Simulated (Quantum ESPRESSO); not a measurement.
**Quantum ESPRESSO run on InP (F-43m, 2 atoms in the cell): self-consistent single point**

Level of theory: PBE, PseudoDojo standard norm-conserving (PBE) pseudopotentials (plane waves; Quantum ESPRESSO).

The input file:

```fortran
&CONTROL
 calculation = 'scf'
 prefix = 'scf'
 outdir = './work'
 pseudo_dir = './'
 tprnfor = .true.
 tstress = .true.
/
&SYSTEM
 ibrav = 0
 celldm(1) = 8.0200426257
 nat = 2
 ntyp = 2
 ecutwfc = 70
 occupations = 'smearing'
 smearing = 'gaussian'
 degauss = 0.0036749
/
&ELECTRONS
 conv_thr = 1.0d-9
/
ATOMIC_SPECIES
In   114.8180  In.upf
P     30.9738  P.upf
ATOMIC_POSITIONS {crystal}
In    0.0000000000    0.0000000000    0.0000000000
P     0.2500000000    0.2500000000    0.2500000000
K_POINTS {automatic}
5 5 5  1 1 1
CELL_PARAMETERS {alat}
   0.0000000000     0.7071067812     0.7071067812
   0.7071067812     0.0000000000     0.7071067812
   0.7071067812     0.7071067812     0.0000000000
```

Output (repeated stretches shortened):

```
     Message from routine setup:
     using ibrav=0 with symmetry is DISCOURAGED, use correct ibrav instead
     G-vector sticks info
     --------------------
     sticks:   dense  smooth     PW     G-vecs:    dense   smooth      PW
     Sum        1237    1237    367                28811    28811    4645

     bravais-lattice index     =            0
     lattice parameter (alat)  =       8.0200  a.u.
     unit-cell volume          =     364.7666 (a.u.)^3
     number of atoms/cell      =            2
     number of atomic types    =            2
     number of electrons       =        18.00
     number of Kohn-Sham states=           13
     kinetic-energy cutoff     =      70.0000  Ry
     charge density cutoff     =     280.0000  Ry
     scf convergence threshold =      1.0E-09
     mixing beta               =       0.7000
     number of iterations used =            8  plain     mixing
     Exchange-correlation= PBE
                           (   1   4   3   4   0   0   0)

     crystal axes: (cart. coord. in units of alat)
               a(1) = (   0.000000   0.707107   0.707107 )
               a(2) = (   0.707107   0.000000   0.707107 )
               a(3) = (   0.707107   0.707107   0.000000 )

     reciprocal axes: (cart. coord. in units 2 pi/alat)
               b(1) = ( -0.707107  0.707107  0.707107 )
               b(2) = (  0.707107 -0.707107  0.707107 )
               b(3) = (  0.707107  0.707107 -0.707107 )

     ./In.upf
     Pseudo is Norm-conserving + core correction, Zval = 13.0
     Using radial grid of 1964 points,  6 beta functions with:

     ./P.upf
     Pseudo is Norm-conserving + core correction, Zval =  5.0
     Using radial grid of 1298 points,  6 beta functions with:

     atomic species   valence    mass     pseudopotential
     In               13.00   114.81800     In( 1.00)
     P                 5.00    30.97380     P ( 1.00)

     24 Sym. Ops. (no inversion) found

   Cartesian axes

     site n.     atom                  positions (alat units)
         1        In     tau(   1) = (   0.0000000   0.0000000   0.0000000  )
         2        P      tau(   2) = (   0.3535534   0.3535534   0.3535534  )

     number of k points=    19  Gaussian smearing, width (Ry)=  0.0037
                       cart. coord. in units 2pi/alat
        k(    1) = (   0.0707107   0.0707107   0.0707107), wk =   0.0320000
        k(    2) = (   0.2121320   0.2121320  -0.0707107), wk =   0.0960000
        k(    3) = (  -0.3535534  -0.3535534   0.4949747), wk =   0.0960000
   [... 16 lines left out ...]

     Dense  grid:    28811 G-vectors     FFT dimensions: (  45,  45,  45)

     Initial potential from superposition of free atoms

     starting charge      17.9960, renormalised to      18.0000

     Self-consistent Calculation

     iteration #  1     ecut=    70.00 Ry     beta= 0.70
     Davidson diagonalization with overlap
     ethr =  1.00E-02,  avg # of iterations =  4.8

     Threshold (ethr) on eigenvalues was too large:
     Diagonalizing with lowered threshold

     Davidson diagonalization with overlap
     ethr =  5.69E-04,  avg # of iterations =  1.6

     total energy              =    -146.75424244 Ry
     estimated scf accuracy    <       0.10168632 Ry

     iteration #  2     ecut=    70.00 Ry     beta= 0.70
     Davidson diagonalization with overlap
     ethr =  5.65E-04,  avg # of iterations =  2.0

     total energy              =    -146.78159305 Ry
     estimated scf accuracy    <       0.03761549 Ry

     iteration #  3     ecut=    70.00 Ry     beta= 0.70
     Davidson diagonalization with overlap
     ethr =  2.09E-04,  avg # of iterations =  2.0

     total energy              =    -146.78907318 Ry
     estimated scf accuracy    <       0.00052445 Ry

   [... 3 blocks of this kind left out ...]

     iteration #  7     ecut=    70.00 Ry     beta= 0.70
     Davidson diagonalization with overlap
     ethr =  9.60E-10,  avg # of iterations =  3.6

     total energy              =    -146.78917167 Ry
     estimated scf accuracy    <       0.00000003 Ry

     iteration #  8     ecut=    70.00 Ry     beta= 0.70
     Davidson diagonalization with overlap
     ethr =  1.90E-10,  avg # of iterations =  2.0

     End of self-consistent calculation

          k = 0.0707 0.0707 0.0707 (  3623 PWs)   bands (ev):

    -7.8519  -7.8393  -7.8393  -7.7262  -7.7262  -4.6913   5.0537   6.1518
     6.1518   7.4717  10.3817  10.5157  10.5157

          k = 0.2121 0.2121-0.0707 (  3621 PWs)   bands (ev):

    -7.8898  -7.8254  -7.8209  -7.7288  -7.7211  -4.1838   3.0822   5.1343
     5.9083   8.3525  10.7054  10.9119  11.4808

   [... 17 blocks of this kind left out ...]

     the Fermi energy is     7.0231 ev

!    total energy              =    -146.78917167 Ry
     estimated scf accuracy    <          3.4E-10 Ry
     smearing contrib. (-TS)   =      -0.00000000 Ry
     internal energy E=F+TS    =    -146.78917167 Ry

     The total energy is F=E-TS. E is the sum of the following terms:
     one-electron contribution =     -52.97124530 Ry
     hartree contribution      =      37.95866774 Ry
     xc contribution           =     -44.16327455 Ry
     ewald contribution        =     -87.61331956 Ry

     convergence has been achieved in   8 iterations

     Forces acting on atoms (cartesian axes, Ry/au):

     atom    1 type  1   force =     0.00000000    0.00000000   -0.00000000
     atom    2 type  2   force =    -0.00000000   -0.00000000    0.00000000

     Total force =     0.000000     Total SCF correction =     0.000000

          total   stress  (Ry/bohr**3)                   (kbar)     P=      -11.37
  -0.00007726   0.00000000   0.00000000          -11.37        0.00        0.00
   0.00000000  -0.00007726   0.00000000            0.00      -11.37        0.00
   0.00000000   0.00000000  -0.00007726            0.00        0.00      -11.37

   JOB DONE.
```

The run converged in 8 iterations.

The starting cell comes from a database of computed structures (which also holds hypothetical and non-ambient phases and stackings), without a prior relaxation at this level. Its lattice was rescaled by a random factor within 2.5 % of one.
